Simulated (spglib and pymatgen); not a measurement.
The cell below is in an arbitrary setting: basis, origin, orientation and order of atoms are not standard.

```xyz
26
Lattice="0.0000 -10.2983 0.0000 4.5683 5.1491 9.1052 -4.5683 5.1491 0.0000" Properties=species:S:1:pos:R:3 pbc="T T T"
Al     2.5942     4.1479     7.4432
Al     1.4403    -0.9197     2.8906
Al     2.1162    -4.7411     5.1669
Al     0.0568     1.6880     4.7458
Al    -2.0026    -4.7411     0.6143
Al     0.0568    -0.8719     0.1932
Al     0.0568     3.9526     6.0707
Al     2.5657     0.4081     5.1669
Al    -1.9741     1.8174     2.8906
Al    -1.3267    -0.9197     2.8906
Al     0.0568    -3.1365     4.2632
Al     0.0568    -3.1365     1.5181
Al     0.0568    -8.6103     1.0354
Al    -2.4521     0.4081     0.6143
Al     0.0568     3.9526     8.8158
Al     3.2416    -3.4133     7.4432
Al     0.0568    -0.8719     5.5881
Al     1.4403     1.7358     7.4432
Al    -2.4807    -3.3318     2.8906
Al     2.0877    -1.0013     7.4432
Ru     2.3410     2.9826     5.1669
Ru    -2.2274    -2.1665     0.6143
Ru    -2.2274     2.9826     0.6143
Ru     2.3410    -2.1665     5.1669
Yb     0.0568     6.8407     7.4432
Yb     0.0568    -6.0246     2.8906
```

**Question.** Reduce this cell to its standard setting and name the space group.

**Answer.** Orthorhombic, point group mmm, Pearson symbol oS52; the primitive cell holds 26 atoms. Sites, in one of the equivalent choices of origin:

Space group Cmcm (No. 63); a = 9.137 Å, b = 10.298 Å, c = 9.105 Å, α = β = γ = 90.00°

```
atom  site  symmetry       x       y       z
----  ----  --------  ------  ------  ------
Yb      4c       m2m  0.0000  0.1246  0.7500
Al      8g       ..m  0.2777  0.1368  0.2500
Al      8g       ..m  0.1514  0.3711  0.2500
Al      8f       m..  0.0000  0.1558  0.0993
Al      8f       m..  0.0000  0.6243  0.0463
Al      8e       2..  0.2254  0.0000  0.0000
Ru      8d        -1  0.2500  0.2500  0.0000
```

Coordinates from mp-1193161 of the Materials Project (computed, not measured). Worked out with spglib and pymatgen to 0.01 Å.
